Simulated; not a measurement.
# Offsets and T(E) for GaAs/InP, part 4 of 5

Wanted: offsets, T(E) and decay with thickness for GaAs/InP. The lead is GaAs zinc blende(001) and the layer set into it InP zinc blende(001), on a common net of side 4.066 Å (+0.0 % and -3.5 % against typed lattice constants near PBE's). Layer spacings come from each crystal relaxed along the normal on that net, and the joins take bond lengths estimated from both crystals. The first steps treat the bulk crystals alone. r2SCAN has lattice constants of its own, so the true strain differs.

r2SCAN DFT, plane waves, PAW files (the session's first sound run).

So far. Step 9 (Transmission through the layer, stack GaAs 12 / InP 8 …): At the listed wavevectors the lead's channels close after -0.36 eV and open again at +0.44 eV (grid energies). At +0.64 eV, 0.2 eV over the upper of these grid energies, the mean transmission is 0.89, and at -0.56 eV it is 0.64. In the worse lead the potential repeats within 3.2 meV, which the program lets pass.

### 11. T(E) of the stack, stack GaAs 12 / InP 12, barrier thickness 17.86 Å

Level of this step: r2SCAN DFT, plane waves, PAW files; ballistic transmission by layer matching, the first crystal as both leads.

System of this step: GaAs (12) / InP (12). The cell holds 24 atoms: 6 Ga, 6 As, 6 In and 6 P. Its edges and angles: a = 4.066 Å, b = 4.066 Å, c = 34.949 Å, α = 90.0°, β = 90.0°, γ = 90.0°. Regions: 0: GaAs, 12 atoms (6 Ga and 6 As); 1: InP, 12 atoms (6 In and 6 P). The structure's axis is c.

A thicker layer on the same net, with the same lead.

Input file input.yaml:

```yaml
crystal:
  lattice:
    - [4.0658639918, 0.0, 0.0]
    - [0.0, 4.0658639918, 0.0]
    - [0.0, 0.0, 34.9493599314]
  atoms:
    - { symbol: Ga, position: [0.0, 0.0, 0.0] }
    - { symbol: As, position: [0.5, 0.0, 0.0399827909] }
    - { symbol: Ga, position: [0.5, 0.5, 0.0799655817] }
    - { symbol: As, position: [0.0, 0.5, 0.1199483726] }
    - { symbol: Ga, position: [0.0, 0.0, 0.1599311635] }
    - { symbol: As, position: [0.5, 0.0, 0.1999139543] }
    - { symbol: Ga, position: [0.5, 0.5, 0.2398967452] }
    - { symbol: As, position: [0.0, 0.5, 0.2798795361] }
    - { symbol: Ga, position: [0.0, 0.0, 0.3198623269] }
    - { symbol: As, position: [0.5, 0.0, 0.3598451178] }
    - { symbol: Ga, position: [0.5, 0.5, 0.3998279087] }
    - { symbol: As, position: [0.0, 0.5, 0.4398106996] }
    - { symbol: In, position: [0.0, 0.0, 0.4889826854] }
    - { symbol: P, position: [0.5, 0.0, 0.5324142023] }
    - { symbol: In, position: [0.5, 0.5, 0.5758457192] }
    - { symbol: P, position: [0.0, 0.5, 0.6192772362] }
    - { symbol: In, position: [0.0, 0.0, 0.6627087531] }
    - { symbol: P, position: [0.5, 0.0, 0.70614027] }
    - { symbol: In, position: [0.5, 0.5, 0.749571787] }
    - { symbol: P, position: [0.0, 0.5, 0.7930033039] }
    - { symbol: In, position: [0.0, 0.0, 0.8364348208] }
    - { symbol: P, position: [0.5, 0.0, 0.8798663377] }
    - { symbol: In, position: [0.5, 0.5, 0.9232978547] }
    - { symbol: P, position: [0.0, 0.5, 0.9667293716] }
kpoints:
  mp_grid: { grid: [6, 6, 1] }
scf:
  occupations: { method: fermi_dirac, width: 0.02585 }
  max_iter: 120
hamiltonian:
  xc: r2scan
output:
  eigenvalues: true
  transmission:
    leads: [[5, 7]]
    kpoints: [[0.0, 0.0]]
    e_range: [-1.86, 2.34]
    de: 0.05
  write_potential: true
  write_density: true
  volumetric_format: npy
```

Launch:

```sh
$ dft run input.yaml --threads 8 --pin off --max-ram 20480MiB --backend cpu --events-out ev --progress --plain --runs-dir out
```

Numbers of over 12 decimals in the logs are rounded to 6 here.

Output:

```text
[...]
Crystal: 24 atoms, lattice volume = 577.757 Å³
Basis set: ecut = 500 eV, 14823 PW (Γ), exchange–correlation on 120×120×1024 points (64 copies of the dense FFT grid, shifted against one another)
Bands: 166, of which v1, the nominal top of the filled ones, is band 138 counted from 1 (137 counted from 0)
Symmetry: 4 space group operations
[...]
k-points: 16 of 36
[...]
k-point 15: bands = [... 134 lower, 4.7055, 4.7410, 4.7632, 4.7749, 9.0444, 9.0653, 9.4380, 9.4503, ... 24 higher]
--- Transmission ---
  basis      : 177 plane waves across, 48 finite elements along
  points     : 1, as listed
[...]
channels       : 0.000000e0 a spin
[...]
slowest decay  : 0.0434 /Å at (0.0000, 0.0000)
  junction   : crystal 0 to crystal 0, 9.08 to 41.24 Å
    transmission   : 0.000000e0 a spin
[...]
[key lines of the parts left out:]
SCF converged after 10 iterations
Free energy (F): -90164.644674 eV
Fermi energy:    7.850082 eV
```

Wall time 86 s (8 threads of Intel Xeon at 2.70GHz, shared host); peak memory 5.5 GiB.

At the listed wavevectors the lead's channels close after -0.36 eV and open again at +0.44 eV (grid energies). At +0.64 eV, 0.2 eV over the upper of these grid energies, the mean transmission is 0.78, and at -0.56 eV it is 0.24. In the worse lead the potential repeats within 3.2 meV, which the program lets pass.

### 12. Transmission through the layer, stack GaAs 12 / InP 14, barrier thickness 20.9 Å

System of this step: GaAs (12) / InP (14). The cell holds 26 atoms: 6 Ga, 6 As, 7 In and 7 P. Its edges and angles: a = 4.066 Å, b = 4.066 Å, c = 38.094 Å, α = 86.9°, β = 86.9°, γ = 90.0°. Regions: 0: GaAs, 12 atoms (6 Ga and 6 As); 1: InP, 14 atoms (7 In and 7 P). The structure's axis is c.

A thicker layer on the same net, with the same lead.

Input file input.yaml:

```yaml
crystal:
  lattice:
    - [4.0658639918, 0.0, 0.0]
    - [0.0, 4.0658639918, 0.0]
    - [2.0329319959, 2.0329319959, 37.9851673664]
  atoms:
    - { symbol: Ga, position: [0.0, 0.0, 0.0] }
    - { symbol: As, position: [0.4816063342, -0.0183936658, 0.0367873316] }
    - { symbol: Ga, position: [0.4632126684, 0.4632126684, 0.0735746633] }
    - { symbol: As, position: [-0.0551809975, 0.4448190025, 0.1103619949] }
    - { symbol: Ga, position: [-0.0735746633, -0.0735746633, 0.1471493265] }
    - { symbol: As, position: [0.4080316709, -0.0919683291, 0.1839366582] }
    - { symbol: Ga, position: [0.3896380051, 0.3896380051, 0.2207239898] }
    - { symbol: As, position: [-0.1287556607, 0.3712443393, 0.2575113214] }
    - { symbol: Ga, position: [-0.1471493265, -0.1471493265, 0.2942986531] }
    - { symbol: As, position: [0.3344570076, -0.1655429924, 0.3310859847] }
    - { symbol: Ga, position: [0.3160633418, 0.3160633418, 0.3678733164] }
    - { symbol: As, position: [-0.202330324, 0.297669676, 0.404660648] }
    - { symbol: In, position: [-0.2249513831, -0.2249513831, 0.4499027662] }
    - { symbol: P, position: [0.2550684007, -0.2449315993, 0.4898631987] }
    - { symbol: In, position: [0.2350881844, 0.2350881844, 0.5298236312] }
    - { symbol: P, position: [-0.2848920319, 0.2151079681, 0.5697840637] }
    - { symbol: In, position: [-0.3048722481, -0.3048722481, 0.6097444963] }
    - { symbol: P, position: [0.1751475356, -0.3248524644, 0.6497049288] }
    - { symbol: In, position: [0.1551673193, 0.1551673193, 0.6896653613] }
    - { symbol: P, position: [-0.3648128969, 0.1351871031, 0.7296257938] }
    - { symbol: In, position: [-0.3847931132, -0.3847931132, 0.7695862264] }
    - { symbol: P, position: [0.0952266706, -0.4047733294, 0.8095466589] }
    - { symbol: In, position: [0.0752464543, 0.0752464543, 0.8495070914] }
    - { symbol: P, position: [-0.444733762, 0.055266238, 0.8894675239] }
    - { symbol: In, position: [-0.4647139782, -0.4647139782, 0.9294279565] }
    - { symbol: P, position: [0.0153058055, -0.4846941945, 0.969388389] }
kpoints:
  mp_grid: { grid: [6, 6, 1] }
scf:
  occupations: { method: fermi_dirac, width: 0.02585 }
  max_iter: 120
hamiltonian:
  xc: r2scan
output:
  eigenvalues: true
  transmission:
    leads: [[5, 7]]
    kpoints: [[0.0, 0.0]]
    e_range: [-1.86, 2.34]
    de: 0.05
  write_potential: true
  write_density: true
  volumetric_format: npy
```

Output:

```text
[...]
Crystal: 26 atoms, lattice volume = 627.942 Å³
Basis set: ecut = 500 eV, 16107 PW (Γ), exchange–correlation on 120×120×1152 points (64 copies of the dense FFT grid, shifted against one another)
Bands: 177, of which v1, the nominal top of the filled ones, is band 147 counted from 1 (146 counted from 0)
Symmetry: 1 space group operations
k-points: 20 of 36 (time reversal used)
[...]
k-point 19: bands = [... 143 lower, 4.6803, 4.7178, 4.7415, 4.7541, 9.0007, 9.1221, 9.1981, 9.4140, ... 26 higher]
--- Transmission ---
  basis      : 177 plane waves across, 52 finite elements along
  points     : 1, as listed
[...]
channels       : 0.000000e0 a spin
[...]
slowest decay  : 0.0434 /Å at (0.0000, 0.0000)
  junction   : crystal 0 to crystal 0, 9.08 to 44.27 Å
    transmission   : 0.000000e0 a spin
[...]
[key lines of the parts left out:]
SCF converged after 10 iterations
Free energy (F): -96536.358967 eV
Fermi energy:    7.832573 eV
```

Wall time 1.9 min (8 threads); peak memory 6.6 GiB; 14 min of CPU time.

One spin. Table of transmission, mean over the listed wavevectors by energy, zero at the Fermi level:

| energy (eV) | transmission, mean over the listed wavevectors |
| --- | --- |
| -1.810 | 2.93 |
| -1.610 | 1.94 |
| -1.410 | 2.28 |
| -1.310 | 2.83 |
| -1.210 | 1.97 |
| -1.010 | 1.27 |
| -0.860 | 2.27 |
| -0.810 | 1.25 |
| -0.610 | 0.191 |
| -0.410 | 0.0395 |
| -0.210 | 0 |
| -0.010 | 0 |
| 0.190 | 0 |
| 0.390 | 0 |
| 0.590 | 0.779 |
| 0.790 | 0.625 |
| 0.990 | 0.510 |
| 1.190 | 0.871 |
| 1.390 | 0.919 |
| 1.540 | 1.60 |
| 1.590 | 1.21 |
| 1.790 | 1.27 |
| 1.990 | 1.68 |
| 2.040 | 1.91 |
| 2.190 | 0.954 |

At the listed wavevectors the lead's channels close after -0.36 eV and open again at +0.44 eV (grid energies). At +0.64 eV, 0.2 eV over the upper of these grid energies, the mean transmission is 0.75, and at -0.56 eV it is 0.14. In the worse lead the potential repeats within 3.4 meV, which the program lets pass.

### 13. Transmission through the layer, stack GaAs 12 / InP 16, barrier thickness 23.93 Å

System of this step: GaAs (12) / InP (16). The cell holds 28 atoms: 6 Ga, 6 As, 8 In and 8 P. Cell: a = 4.066 Å, b = 4.066 Å, c = 41.021 Å, α = 90.0°, β = 90.0°, γ = 90.0°. Regions: 0: GaAs, 12 atoms (6 Ga and 6 As); 1: InP, 16 atoms (8 In and 8 P). The structure's axis is c.

A thicker layer on the same net, with the same lead.

Input file input.yaml:

```yaml
crystal:
  lattice:
    - [4.0658639918, 0.0, 0.0]
    - [0.0, 4.0658639918, 0.0]
    - [0.0, 0.0, 41.0209748014]
  atoms:
    - { symbol: Ga, position: [0.0, 0.0, 0.0] }
    - { symbol: As, position: [0.5, 0.0, 0.0340648401] }
    - { symbol: Ga, position: [0.5, 0.5, 0.0681296803] }
    - { symbol: As, position: [0.0, 0.5, 0.1021945204] }
    - { symbol: Ga, position: [0.0, 0.0, 0.1362593606] }
    - { symbol: As, position: [0.5, 0.0, 0.1703242007] }
    - { symbol: Ga, position: [0.5, 0.5, 0.2043890409] }
    - { symbol: As, position: [0.0, 0.5, 0.238453881] }
    - { symbol: Ga, position: [0.0, 0.0, 0.2725187211] }
    - { symbol: As, position: [0.5, 0.0, 0.3065835613] }
    - { symbol: Ga, position: [0.5, 0.5, 0.3406484014] }
    - { symbol: As, position: [0.0, 0.5, 0.3747132416] }
    - { symbol: In, position: [0.0, 0.0, 0.4166071614] }
    - { symbol: P, position: [0.5, 0.0, 0.4536102733] }
    - { symbol: In, position: [0.5, 0.5, 0.4906133851] }
    - { symbol: P, position: [0.0, 0.5, 0.5276164969] }
    - { symbol: In, position: [0.0, 0.0, 0.5646196087] }
    - { symbol: P, position: [0.5, 0.0, 0.6016227205] }
    - { symbol: In, position: [0.5, 0.5, 0.6386258324] }
    - { symbol: P, position: [0.0, 0.5, 0.6756289442] }
    - { symbol: In, position: [0.0, 0.0, 0.712632056] }
    - { symbol: P, position: [0.5, 0.0, 0.7496351678] }
    - { symbol: In, position: [0.5, 0.5, 0.7866382796] }
    - { symbol: P, position: [0.0, 0.5, 0.8236413915] }
    - { symbol: In, position: [0.0, 0.0, 0.8606445033] }
    - { symbol: P, position: [0.5, 0.0, 0.8976476151] }
    - { symbol: In, position: [0.5, 0.5, 0.9346507269] }
    - { symbol: P, position: [0.0, 0.5, 0.9716538387] }
kpoints:
  mp_grid: { grid: [6, 6, 1] }
scf:
  occupations: { method: fermi_dirac, width: 0.02585 }
  max_iter: 120
hamiltonian:
  xc: r2scan
output:
  eigenvalues: true
  dos: { projected: true, e_range: [-5, 7], de: 0.05 }
  transmission:
    leads: [[5, 7]]
    kpoints: [[0.0, 0.0]]
    e_range: [-1.86, 2.34]
    de: 0.05
  write_potential: true
  write_density: true
  volumetric_format: npy
checkpoint:
  write: b16.run
  compress: false
  write_wavefunctions: false
```

Output:

```text
[...]
Crystal: 28 atoms, lattice volume = 678.128 Å³
Basis set: ecut = 500 eV, 17405 PW (Γ), exchange–correlation on 120×120×1200 points (64 copies of the dense FFT grid, shifted against one another)
Bands: 188, of which v1, the nominal top of the filled ones, is band 156 counted from 1 (155 counted from 0)
Symmetry: 4 space group operations
[...]
k-points: 16 of 36
[...]
k-point 15: bands = [... 152 lower, 4.6682, 4.7046, 4.7271, 4.7396, 8.9942, 9.0107, 9.3159, 9.3399, ... 28 higher]
--- Transmission ---
  basis      : 177 plane waves across, 56 finite elements along
  points     : 1, as listed
[...]
channels       : 0.000000e0 a spin
[...]
slowest decay  : 0.0434 /Å at (0.0000, 0.0000)
  junction   : crystal 0 to crystal 0, 9.08 to 47.31 Å
    transmission   : 0.000000e0 a spin
[...]
[key lines of the parts left out:]
SCF converged after 10 iterations
Free energy (F): -102908.072441 eV
Fermi energy:    7.817807 eV
```

It took 1.9 min on 8 threads; peak memory 7 GiB; 13 min of CPU time.

One spin. Transmission, mean over the listed wavevectors against energy, zero at the Fermi level:

energy (eV), transmission, mean over the listed wavevectors and a bar:
```
    -1.86       1.83 ###################
    -1.76       2.06 #####################
    -1.61       2.88 ##############################
    -1.51       2.14 ######################
    -1.41       1.90 ####################
    -1.31       1.99 #####################
    -1.21       2.61 ###########################
    -1.16       2.48 ##########################
    -1.06       1.40 ###############
    -0.96       1.06 ###########
    -0.86       1.49 ###############
    -0.81       1.98 #####################
    -0.71       0.34 ###
    -0.61       0.12 #
    -0.51       0.06 #
    -0.36       0.01 
    -0.26       0.00 
    -0.16       0.00 
    -0.06       0.00 
    -0.01       0.00 
     0.09       0.00 
     0.19       0.00 
     0.29       0.00 
     0.39       0.00 
     0.54       0.78 ########
     0.64       0.74 ########
     0.74       0.72 #######
     0.84       0.58 ######
     0.99       0.44 #####
     1.09       0.78 ########
     1.19       0.84 #########
     1.34       0.81 ########
     1.44       0.94 ##########
     1.54       1.21 #############
     1.64       1.39 ##############
     1.69       1.88 ####################
     1.79       1.27 #############
     1.89       1.20 ############
     1.99       1.38 ##############
     2.09       1.69 ##################
     2.24       0.53 ######
     2.34       0.29 ###
```

At the listed wavevectors the lead's channels close after -0.36 eV and open again at +0.44 eV (grid energies). At +0.64 eV, 0.2 eV over the upper of these grid energies, the mean transmission is 0.74, and at -0.56 eV it is 0.084. In the worse lead the potential repeats within 3.5 meV, which the program lets pass.

### 14. Side by side

Times are for 8 threads of Intel Xeon at 2.70GHz, shared host. The series side by side:

| no. | barrier thickness (Å) | potential step in the lower lead (meV) | time | memory (GiB) |
| --- | --- | --- | --- | --- |
| 1 | 2.68 | 3.3 | 39 s | 2.7 |
| 2 | 5.72 | 3.1 | 45 s | 3.1 |
| 3 | 8.75 | 3.1 | 61 s | 3.8 |
| 4 | 11.79 | 3.2 | 53 s | 4.2 |
| 5 | 14.82 | 3.2 | 79 s | 5.1 |
| 6 | 17.86 | 3.2 | 86 s | 5.5 |
| 7 | 20.9 | 3.4 | 1.9 min | 6.6 |
| 8 | 23.93 | 3.5 | 1.9 min | 7.0 |

The runs together. The transmission, mean over the listed wavevectors by energy, zero at the Fermi level:

| energy (eV) | 2.68 | 5.72 | 11.79 | 14.82 | 20.9 | 23.93 |
| --- | --- | --- | --- | --- | --- | --- |
| -1.810 | 1.89 | 2.41 | 2.00 | 2.62 | 2.93 | 1.89 |
| -1.710 | 1.93 | 2.22 | 1.87 | 2.95 | 2.23 | 2.39 |
| -1.610 | 1.97 | 2.08 | 1.84 | 2.41 | 1.94 | 2.88 |
| -1.410 | 2.04 | 1.89 | 2.03 | 1.78 | 2.28 | 1.90 |
| -1.210 | 2.10 | 1.78 | 2.73 | 1.80 | 1.97 | 2.61 |
| -1.010 | 2.16 | 1.70 | 1.77 | 2.54 | 1.27 | 1.16 |
| -0.810 | 2.20 | 1.64 | 1.09 | 0.982 | 1.25 | 1.98 |
| -0.760 | 2.20 | 1.63 | 0.980 | 0.802 | 0.678 | 0.758 |
| -0.610 | 2.17 | 1.55 | 0.719 | 0.469 | 0.191 | 0.120 |
| -0.410 | 0.801 | 0.544 | 0.194 | 0.114 | 0.0395 | 0.0232 |
| -0.210 | 0 | 0 | 0 | 0 | 0 | 0 |
| -0.010 | 0 | 0 | 0 | 0 | 0 | 0 |
| 0.190 | 0 | 0 | 0 | 0 | 0 | 0 |
| 0.390 | 0 | 0 | 0 | 0 | 0 | 0 |
| 0.540 | 0.980 | 1.000 | 0.957 | 0.911 | 0.814 | 0.775 |
| 0.590 | 0.980 | 0.996 | 0.929 | 0.874 | 0.779 | 0.752 |
| 0.790 | 0.886 | 0.858 | 0.679 | 0.621 | 0.625 | 0.685 |
| 0.990 | 0.0112 | 0.323 | 0.341 | 0.419 | 0.510 | 0.441 |
| 1.190 | 0.934 | 0.924 | 0.935 | 0.971 | 0.871 | 0.844 |
| 1.390 | 1.37 | 1.09 | 0.996 | 1.00 | 0.919 | 0.919 |
| 1.590 | 1.41 | 1.19 | 1.21 | 1.30 | 1.21 | 1.16 |
| 1.740 | 1.44 | 1.23 | 1.87 | 1.39 | 1.28 | 1.46 |
| 1.790 | 1.45 | 1.24 | 1.72 | 1.43 | 1.27 | 1.27 |
| 1.890 | 1.45 | 1.24 | 1.38 | 1.55 | 1.32 | 1.20 |
| 1.990 | 1.44 | 1.24 | 1.14 | 1.35 | 1.68 | 1.38 |
| 2.190 | 1.28 | 1.13 | 0.680 | 0.830 | 0.954 | 1.22 |

### 15. Band offsets

This step: Band offsets by the line-up of averaged potentials, r2SCAN DFT, plane waves, PAW files.

The middles of both crystals in the thickest stack are taken as bulk-like. The averaged potential there ties each bulk run's band edges to one scale.

Input file align.yaml:

```yaml
offset:
  left: { bulk: { run: GaAs.run }, window: [5.051, 10.641], period: 2.7947 }
  right: { bulk: { run: InP.run }, window: [25.261, 31.332], period: 3.0358 }
  interface: { run: b16.run, axis: 3 }
```

Launch:

```sh
$ dft align-bands align.yaml -- --threads 8 --pin off
```

Output:

```text
valence offset -0.351 eV, conduction offset -0.007 eV (right less left)
  left: levels by r2scan on the potential of r2scan; from 5.05 to 10.64 Å its average varies by 0.0045 eV and climbs by +0.0045; the bulk's density to 0.00 %
  right: levels by r2scan on the potential of r2scan; from 25.26 to 31.33 Å its average varies by 0.0009 eV and climbs by -0.0009; the bulk's density to 0.00 %
  line-up -2.3347 eV
```

Elapsed: 0.15 s, on 8 threads.

This step gave:

| Quantity | Value |
| --- | --- |
| valence-band offset | -0.3506 eV |
| conduction-band offset | -0.006668 eV |
| line-up of the mean potentials | -2.335 eV |
| climb of the potential across the left window | 0.004475 eV |
| climb of the potential across the right window | -9.46e-4 eV |

The valence offset is -0.35 eV. Inside the windows the averaged potential varies by 0.0045 eV at most, within the program's limit of 0.03 eV. By hand: the valence edge lies +1.629 eV from the mean potential in the first crystal and +3.613 eV in the second, and the means differ by -2.335 eV across the join, so the offset is (+3.613) − (+1.629) + (-2.335) = -0.351 eV.

### 16. The alignment as a diagram

This step: Band alignment, r2SCAN DFT, plane waves, PAW files.

No new run: the edges on one scale.

The band alignment (eV, zero at the valence edge of the left side):

|  | conduction bottom | valence top |
| --- | --- | --- |
| GaAs (r2SCAN) | 0.72 | 0.00 |
| InP (r2SCAN) | 0.72 | -0.35 |

[end of part 4 of 5]

[Logs are printed without paths, hosts, clocks, repeated set-up lines and the standing remarks that a program may print on its own settings, such as how far it seeks lower states.]

[Hosts, paths, dates, database ids (printed as entryN), source tags and the programs' standing remarks are cut or masked in the printed files.]
